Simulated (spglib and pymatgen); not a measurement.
Space group F-43m (No. 216); a = 7.0815 Å, b = 7.0815 Å, c = 7.0815 Å, α = 90.00°, β = 90.00°, γ = 90.00°

| atom | site | symmetry | x | y | z |
|---|---|---|---|---|---|
| Tb | 4a | -43m | 0.0000 | 0.0000 | 0.0000 |
| Cu | 16e | .3m | 0.3762 | 0.3762 | 0.3762 |
| Ag | 4d | -43m | 0.7500 | 0.7500 | 0.7500 |

The cell is strained by +2 % along [110]; perpendicular directions and fractional coordinates are kept.

Task: What space group results, and how do the sites split?

Result: Orthorhombic, point group mm2 (order 4, from 24), Pearson symbol oI12. (No energy is implied.) Sites in one of the equivalent settings:

Space group Imm2 (No. 44); a = 5.007 Å, b = 5.108 Å, c = 7.082 Å, α = β = γ = 90.00°

```csv
atom,site,symmetry,x,y,z
Tb,2a,mm2,0.0000,0.0000,0.0000
Cu,4c,.m.,0.2477,0.0000,0.3762
Cu,4d,m..,0.0000,0.2477,0.6238
Ag,2b,mm2,0.0000,0.5000,0.2500
```

Structure: Materials Project mp-1072264, relaxed with DFT. By spglib and pymatgen, symprec 0.01 Å.
